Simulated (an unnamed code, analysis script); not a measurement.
# Fixed-spin-moment curve of Fe2B, part 2 of 2

Is Fe2B magnetic, nearly magnetic or plainly paramagnetic? E(M) and M(B) tell.

unnamed code; PBE, PAW set soft_2.

So far. Step 3 (Denser mesh): The run ends ferromagnetic on the main sites, with smaller opposed moments on others, with a net moment of 7.57 μB a cell, against 7.57 μB on the first mesh. Step 4 (Without spin): The free collinear run lies 901 meV below it.

The database entry behind the starting cell differs from later determinations by our own check (0.1 to 0.3 % short, probably kX units), so it need not match the best structure at ambient conditions.

### Step 5. Total moment fixed at 1.093 μB

Level of this step: unnamed-code DFT, collinear, total moment fixed by two Fermi levels; PBE, PAW default (unnamed code).

Two Fermi levels, one a spin, hold the total moment exactly, which reaches states that a free run would leave.

Contents of input.yaml:

```yaml
crystal:
  lattice:
    - [-2.5495, 2.5495, 2.12]
    - [2.5495, -2.5495, 2.12]
    - [2.5495, 2.5495, -2.12]
  atoms:
    - { symbol: Fe, position: [0.167, 0.667, 0.834], spin: 0.2734 }
    - { symbol: Fe, position: [0.333, 0.167, 0.5], spin: 0.2732 }
    - { symbol: Fe, position: [0.833, 0.333, 0.166], spin: 0.2732 }
    - { symbol: Fe, position: [0.667, 0.833, 0.5], spin: 0.2732 }
    - { symbol: B, position: [0.75, 0.75, 0.0] }
    - { symbol: B, position: [0.25, 0.25, 0.0] }
magnetization:
  spin_polarized: true
  initial_magnetization: 1.093
  spin_locking: { lock_magnetization: hard }
kpoints:
  mp_grid: { grid: [12, 12, 12] }
hamiltonian:
  xc: pbe
scf:
  occupations: { method: fermi_dirac, width: 0.05 }
  max_iter: 120
  convergence: { dr2_threshold: 1.0e-08 }
basis:
  ecutwfc: 420.0
```

The run is started by

```console
> dft run input.yaml --threads 1 --pin off --max-ram 2560MiB --backend cpu --events-out ev --progress --plain --runs-dir out
```

Numbers of over 12 decimals in the logs are rounded to 6 here.

What it wrote:

```text
Engine: dft, aarch64-unknown-linux-gnu
Pseudopotentials: kind: paw
Pseudopotential: Fe, paw, valence charge 16, recommended cutoff 420 eV (normal), Fe.paw
Pseudopotential: B, paw, valence charge 3, recommended cutoff 420 eV (normal), B.paw
Functional definition: PBE
  parameter kappa = 0.804
  parameter beta = 0.066725
  exchange = pbe_x(kappa = kappa, mu = beta*pi^2/3)
  correlation = pbe_c(beta = beta)
Crystal: 6 atoms, lattice volume = 55.120 Å³
Basis set: ecut = 420 eV, 1039 PW (Γ)
Bands: 43, of which v1, the nominal top of the filled ones, is band 35 counted from 1 (34 counted from 0)
Symmetry: 4 space group operations
Space group: Fmm2 (ITA 42), of the structure as read, at distance tolerance 3.8e-5 Å
Magnetic group: BNS 42.219 (UNI 317), of the structure as read, at distance tolerance 3.8e-5 Å
k-points: 280 of 1728 (time reversal used)
Non-local potential: Fe, projectors of the file, l = 0: 3, l = 1: 2, l = 2: 3, l = 3: 1
Non-local potential: B, projectors of the file, l = 0: 2, l = 1: 2, l = 2: 1
PAW form: soft (Blöchl's): semilocal exchange-correlation on the pseudo side does not see the compensation charge
PAW one-centre angular grid: Fe, 590 points (default); XC on 64 Gauss nodes
PAW one-centre angular grid: B, 110 points (default); XC on 64 Gauss nodes
Initial density: superposition of atomic densities (chi_scale 0.1, normalization cell)
Starting moments: Σ|m| = 1.093 μB on 4 of 6 sites
Initial wavefunctions: pseudopotential atomic-orbital guess
Functional: x = pbe(κ = 0.804, μ = 0.219515), c = pbe(β = 0.066725)
SCF iter   1: F=—  HF=-18236.415238 eV  |F-HF|=—  |Δ(HF+E_count)|=         —  Δρ=8.48e-2 (↑7.64e-2 ↓8.48e-2)  dr2=1.22e1  dr2_m=2.57e-2  M=1.093 μB ∫|m|=1.159 μB  β_m=0.30  ethr=3.10e-3  ⟨swp⟩=6.1  Hψ=79988  notcnv=0
preconditioner: auto → Kerker (q_TF=auto, 2.839 Å⁻¹)  [metal: Δε(μ)=0.001 eV  Ē_g=5.514 eV  σ=0.050 eV  W_gap=0.00  n_scr=16 (ndim 8)  ℏωp=30.8 eV  f_vac=0.000  D(μ)=11.37/eV (n_scr^D=192)]
spin=Collinear: Kerker preconditioning applied to the charge; magnetization (m = ρ↑ − ρ↓) channel mixes plain (no charge-response kernel on spin).
SCF iter   2: F=—  HF=-18232.036598 eV  |F-HF|=—  |Δ(HF+E_count)|=    4.38e0  Δρ=2.81e-2 (↑2.23e-2 ↓2.81e-2)  dr2=1.51e0  dr2_m=2.08e-2  M=1.093 μB ∫|m|=1.188 μB  β_m=0.36  ethr=3.10e-3  ⟨swp⟩=4.0  Hψ=54687  notcnv=0  defer=12
SCF iter   3: F=—  HF=-18232.967866 eV  |F-HF|=—  |Δ(HF+E_count)|=   9.31e-1  Δρ=1.04e-2 (↑1.04e-2 ↓6.92e-3)  dr2=8.91e-2  dr2_m=1.01e-2  M=1.093 μB ∫|m|=1.221 μB  β_m=0.56  ethr=2.15e-3  ⟨swp⟩=2.1  Hψ=31464  notcnv=0  defer=13
SCF iter   4: F=—  HF=-18234.537736 eV  |F-HF|=—  |Δ(HF+E_count)|=    1.57e0  Δρ=9.23e-3 (↑9.23e-3 ↓6.24e-3)  dr2=1.15e-1  dr2_m=1.71e-3  M=1.093 μB ∫|m|=1.264 μB  β_m=0.78  ethr=1.27e-4  ⟨swp⟩=3.1  Hψ=49974  notcnv=0  defer=13
[...]
SCF iter   7: F=—  HF=-18234.790639 eV  |F-HF|=—  |Δ(HF+E_count)|=   1.85e-4  Δρ=9.58e-4 (↑9.58e-4 ↓8.62e-4)  dr2=1.30e-3  dr2_m=4.04e-6  M=1.093 μB ∫|m|=1.297 μB  β_m=0.70  ethr=2.52e-6  ⟨swp⟩=2.1  Hψ=46080  notcnv=0  defer=14
SCF iter   8: F=—  HF=-18234.790593 eV  |F-HF|=—  |Δ(HF+E_count)|=   4.66e-5  Δρ=3.19e-4 (↑3.19e-4 ↓3.02e-4)  dr2=1.58e-4  dr2_m=7.98e-7  M=1.093 μB ∫|m|=1.297 μB  β_m=0.85  ethr=1.85e-6  ⟨swp⟩=2.0  Hψ=30082  notcnv=0  defer=13
SCF iter   9: F=—  HF=-18234.790593 eV  |F-HF|=—  |Δ(HF+E_count)|=   6.81e-8  Δρ=6.53e-5 (↑5.20e-5 ↓6.53e-5)  dr2=5.99e-6  dr2_m=1.67e-7  M=1.093 μB ∫|m|=1.297 μB  β_m=0.92  ethr=2.25e-7  ⟨swp⟩=2.0  Hψ=31750  notcnv=0  defer=13
SCF iter  10: F=—  HF=-18234.790594 eV  |F-HF|=—  |Δ(HF+E_count)|=   7.29e-7  Δρ=5.24e-5 (↑5.24e-5 ↓2.28e-5)  dr2=2.43e-6  dr2_m=2.48e-7  M=1.093 μB ∫|m|=1.297 μB  β_m=0.96  ethr=8.56e-9  ⟨swp⟩=2.0  Hψ=34843  notcnv=0  defer=13
[...]
SCF iter  20: F=-18234.791059 eV  HF=-18234.791364 eV  |F-HF|=3.05e-4  |Δ(HF+E_count)|=   5.33e-4  Δρ=2.48e-3 (↑2.48e-3 ↓2.45e-3)  dr2=3.48e-6  dr2_m=3.08e-3  M=1.093 μB ∫|m|=1.299 μB  β_m=0.57  ethr=4.70e-10  ⟨swp⟩=3.3  Hψ=63099  notcnv=0  defer=14
SCF iter  21: F=-18234.792207 eV  HF=-18234.793239 eV  |F-HF|=1.03e-3  |Δ(HF+E_count)|=   1.88e-3  Δρ=4.64e-3 (↑4.64e-3 ↓4.47e-3)  dr2=2.77e-5  dr2_m=1.05e-2  M=1.093 μB ∫|m|=1.303 μB  β_m=0.32  ethr=4.70e-10  ⟨swp⟩=4.0  Hψ=74608  notcnv=0  defer=29
SCF iter  22: F=-18234.796530 eV  HF=-18234.800463 eV  |F-HF|=3.93e-3  |Δ(HF+E_count)|=   7.22e-3  Δρ=9.08e-3 (↑9.08e-3 ↓8.91e-3)  dr2=1.10e-4  dr2_m=4.08e-2  M=1.093 μB ∫|m|=1.337 μB  β_m=0.25  ethr=4.70e-10  ⟨swp⟩=4.6  Hψ=79781  notcnv=0  defer=44
SCF iter  23: F=-18234.813469 eV  HF=-18234.829468 eV  |F-HF|=1.60e-2  |Δ(HF+E_count)|=   2.90e-2  Δρ=1.89e-2 (↑1.89e-2 ↓1.82e-2)  dr2=1.27e-3  dr2_m=1.72e-1  M=1.093 μB ∫|m|=1.885 μB  β_m=0.62  ethr=4.70e-10  ⟨swp⟩=5.4  Hψ=94004  notcnv=0  defer=49
SCF iter  24: F=-18234.866973 eV  HF=-18234.929978 eV  |F-HF|=6.30e-2  |Δ(HF+E_count)|=   1.01e-1  Δρ=3.93e-2 (↑3.93e-2 ↓3.54e-2)  dr2=1.94e-2  dr2_m=6.91e-1  M=1.093 μB ∫|m|=3.527 μB  β_m=0.81  ethr=4.70e-10  ⟨swp⟩=5.3  Hψ=103680  notcnv=0  defer=48
SCF iter  25: F=-18234.939010 eV  HF=-18234.958814 eV  |F-HF|=1.98e-2  |Δ(HF+E_count)|=   2.88e-2  Δρ=3.63e-2 (↑3.63e-2 ↓3.00e-2)  dr2=6.92e-2  dr2_m=5.02e-1  M=1.093 μB ∫|m|=5.227 μB  β_m=0.51  ethr=4.70e-10  ⟨swp⟩=5.7  Hψ=112072  notcnv=0  defer=51
SCF iter  26: F=-18234.795168 eV  HF=-18234.798099 eV  |F-HF|=2.93e-3  |Δ(HF+E_count)|=   1.61e-1  Δρ=7.81e-3 (↑7.81e-3 ↓7.75e-3)  dr2=8.31e-5  dr2_m=3.05e-2  M=1.093 μB ∫|m|=1.321 μB  β_m=0.51  ethr=4.70e-10  ⟨swp⟩=5.8  Hψ=119765  notcnv=0  defer=60  recentre
SCF iter  27: F=-18234.921347 eV  HF=-18234.951109 eV  |F-HF|=2.98e-2  |Δ(HF+E_count)|=   1.53e-1  Δρ=2.05e-2 (↑2.05e-2 ↓1.82e-2)  dr2=1.24e-1  dr2_m=1.30e-1  M=1.093 μB ∫|m|=5.965 μB  β_m=0.51  ethr=4.70e-10  ⟨swp⟩=6.2  Hψ=128116  notcnv=0  defer=69  recentre
SCF iter  28: F=-18234.988414 eV  HF=-18234.990480 eV  |F-HF|=2.07e-3  |Δ(HF+E_count)|=   3.94e-2  Δρ=1.47e-2 (↑1.20e-2 ↓1.47e-2)  dr2=2.64e-2  dr2_m=6.88e-2  M=1.093 μB ∫|m|=6.132 μB  β_m=0.75  ethr=4.70e-10  ⟨swp⟩=5.6  Hψ=111654  notcnv=0  defer=76
SCF iter  29: F=-18234.926671 eV  HF=-18235.007844 eV  |F-HF|=8.12e-2  |Δ(HF+E_count)|=   1.74e-2  Δρ=1.19e-2 (↑1.19e-2 ↓8.70e-3)  dr2=9.47e-2  dr2_m=2.66e-2  M=1.093 μB ∫|m|=6.302 μB  β_m=0.75  ethr=4.70e-10  ⟨swp⟩=5.4  Hψ=107331  notcnv=0  defer=84  recentre
```

The job ended after 19 min (1 thread of Arm Neoverse N1, shared host; peak memory 1 GiB).

The run was cut off at the time left to it in the session, and no result is taken from it.

### Step 6. Total moment fixed at 2.187 μB

input.yaml, the sections that differ from step 5:

```yaml
crystal:
  lattice:
    - [-2.5495, 2.5495, 2.12]
    - [2.5495, -2.5495, 2.12]
    - [2.5495, 2.5495, -2.12]
  atoms:
    - { symbol: Fe, position: [0.167, 0.667, 0.834], spin: 0.5466 }
    - { symbol: Fe, position: [0.333, 0.167, 0.5], spin: 0.5468 }
    - { symbol: Fe, position: [0.833, 0.333, 0.166], spin: 0.5468 }
    - { symbol: Fe, position: [0.667, 0.833, 0.5], spin: 0.5468 }
    - { symbol: B, position: [0.75, 0.75, 0.0] }
    - { symbol: B, position: [0.25, 0.25, 0.0] }
magnetization:
  spin_polarized: true
  initial_magnetization: 2.187
  spin_locking: { lock_magnetization: hard }
# kpoints, hamiltonian, scf, basis: as in step 5
```

What it wrote:

```text
Engine: dft, aarch64-unknown-linux-gnu
Pseudopotentials: kind: paw
Pseudopotential: Fe, paw, valence charge 16, recommended cutoff 420 eV (normal), Fe.paw
Pseudopotential: B, paw, valence charge 3, recommended cutoff 420 eV (normal), B.paw
Functional definition: PBE
  parameter kappa = 0.804
  parameter beta = 0.066725
  exchange = pbe_x(kappa = kappa, mu = beta*pi^2/3)
  correlation = pbe_c(beta = beta)
Crystal: 6 atoms, lattice volume = 55.120 Å³
Basis set: ecut = 420 eV, 1039 PW (Γ)
[...]
SCF iter  27: F=-18234.962298 eV  HF=-18234.981793 eV  |F-HF|=1.95e-2  |Δ(HF+E_count)|=   5.54e-2  Δρ=2.56e-2 (↑2.56e-2 ↓2.02e-2)  dr2=2.59e-2  dr2_m=2.49e-1  M=2.187 μB ∫|m|=4.091 μB  β_m=0.57  ethr=2.14e-12  ⟨swp⟩=7.4  Hψ=142673  notcnv=0  defer=290
SCF iter  28: F=-18234.960331 eV  HF=-18234.966307 eV  |F-HF|=5.98e-3  |Δ(HF+E_count)|=   1.55e-2  Δρ=2.76e-2 (↑2.60e-2 ↓2.76e-2)  dr2=7.61e-2  dr2_m=3.06e-1  M=2.187 μB ∫|m|=5.715 μB  β_m=0.59  ethr=2.14e-12  ⟨swp⟩=7.5  Hψ=149741  notcnv=0  defer=334  recentre
```

It took 19 min on 1 thread; peak memory 1.1 GiB.

The run was cut off at the time left to it in the session, and no result is taken from it.

### Step 7. Total moment fixed at 3.28 μB

input.yaml, the sections that differ from step 6:

```yaml
crystal:
  lattice:
    - [-2.5495, 2.5495, 2.12]
    - [2.5495, -2.5495, 2.12]
    - [2.5495, 2.5495, -2.12]
  atoms:
    - { symbol: Fe, position: [0.167, 0.667, 0.834], spin: 0.82 }
    - { symbol: Fe, position: [0.333, 0.167, 0.5], spin: 0.82 }
    - { symbol: Fe, position: [0.833, 0.333, 0.166], spin: 0.82 }
    - { symbol: Fe, position: [0.667, 0.833, 0.5], spin: 0.82 }
    - { symbol: B, position: [0.75, 0.75, 0.0] }
    - { symbol: B, position: [0.25, 0.25, 0.0] }
magnetization:
  spin_polarized: true
  initial_magnetization: 3.28
  spin_locking: { lock_magnetization: hard }
# kpoints, hamiltonian, scf, basis: as in step 6
```

What it wrote:

```text
[...]
Crystal: 6 atoms, lattice volume = 55.120 Å³
Basis set: ecut = 420 eV, 1039 PW (Γ)
Bands: 44, of which v1, the nominal top of the filled ones, is band 35 counted from 1 (34 counted from 0)
Symmetry: 16 space group operations
[...]
k-points: 163 of 1728
[...]
Starting moments: Σ|m| = 3.28 μB on 4 of 6 sites
[...]
Per-site moments (μB) at R_I (Å): [(0.863767, 0.897299), (0.863767, 0.897299), (0.863767, 0.897299), (0.863767, 0.897299), (-0.067688, 0.874500), (-0.067688, 0.874500)]
Free energy (F): -18235.076349 eV
[...]
Internal energy: -18235.000477 eV  (E = F + TS)
E sigma→0 (E₀):  -18235.038413 eV
Entropy (-TS):   -0.075872 eV (-12.645 meV/atom)
Fermi energy:    18.254856 (↑ 18.085980, ↓ 18.423733) eV
[...]
[key lines of the parts left out:]
SCF converged after 11 iterations
Magnetization: 3.2800 μB (36.6400 up, 33.3600 down)
```

The job ended after 2.2 min (1 thread; peak memory 0.79 GiB).

The energy is -330 meV from the state without spin, and the largest site carries 0.864 μB.

### Step 8. Side runs that gave no result

| changed | outcome |
| --- | --- |
| hamiltonian.hubbard | refused or stopped by the program |

[Logs and program files are shortened in this print: banners, set-up blocks, solver, clock and traceback lines can be left out without a mark of their own.]

[Logs are printed without paths, hosts, clocks, repeated set-up lines and the standing remarks that a program may print on its own settings, such as how far it seeks lower states.]

[Hosts, paths, dates, database ids (printed as entryN), source tags and the programs' standing remarks are cut or masked in the printed files.]
